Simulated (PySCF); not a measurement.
Gas-phase reaction: InCl2 + ClF ⇌ InCl3 + F

Computed with PySCF (xtb for GFN2) and rigid-rotor harmonic-oscillator thermochemistry at 1 bar. † marks an energy on the PBE0/def2-TZVP geometry and frequencies; other levels use their own. MP2 freezes the core. Open shells (unrestricted): InCl2 (multiplicity 2), F (multiplicity 2, electronic degeneracy 6); the rest are closed-shell singlets. GFN2 has no spin-polarisation term. Spin-orbit splitting is ignored; it lowers the true energy and changes the entropy of F. In: scalar-relativistic def2 core potential, no spin-orbit coupling. InCl2: computed as isolated molecules; such fragments, hydroxides, amides, oligomers or adducts are transient or little studied in the gas. MP2 isn't extrapolated to the basis-set limit; its ΔH°(298 K) is -146.1 kJ in def2-SVP and -114.3 kJ in def2-TZVPP. The harmonic model lacks anharmonicity and excited electronic states, which grow with temperature; levels with a mode under 35 cm⁻¹ are left out. Soft modes under 120 cm⁻¹ make the harmonic entropy rough for InCl2, InCl3.

ΔH° and ΔS° at 298 K: BLYP/def2-TZVP† -39 kJ, -30 J/K; GFN2-xTB -11 kJ, -30 J/K; HF/def2-TZVP† -232 kJ, -30 J/K; M06-2X/def2-TZVP† -101 kJ, -30 J/K; MP2/def2-SVP† -146 kJ, -30 J/K; PBE0/def2-QZVP† -95 kJ, -30 J/K.

### Question
With the heat capacities included, give log10 K (1 bar) at 500, 600, 800, 1000, 2000 K from BLYP/def2-TZVP†, GFN2-xTB, HF/def2-TZVP†, M06-2X/def2-TZVP†, MP2/def2-SVP†, PBE0/def2-QZVP†.

### Answer
| T (K) | BLYP/def2-TZVP† | GFN2-xTB | HF/def2-TZVP† | M06-2X/def2-TZVP† | MP2/def2-SVP† | PBE0/def2-QZVP† |
|---|---|---|---|---|---|---|
| 500 | 2.6 | -0.4 | 22.7 | 9.1 | 13.7 | 8.4 |
| 600 | 2.0 | -0.6 | 18.7 | 7.3 | 11.2 | 6.8 |
| 800 | 1.2 | -0.7 | 13.7 | 5.2 | 8.2 | 4.8 |
| 1000 | 0.8 | -0.8 | 10.8 | 4.0 | 6.3 | 3.7 |
| 2000 | 0.0 | -0.8 | 5.0 | 1.6 | 2.8 | 1.4 |
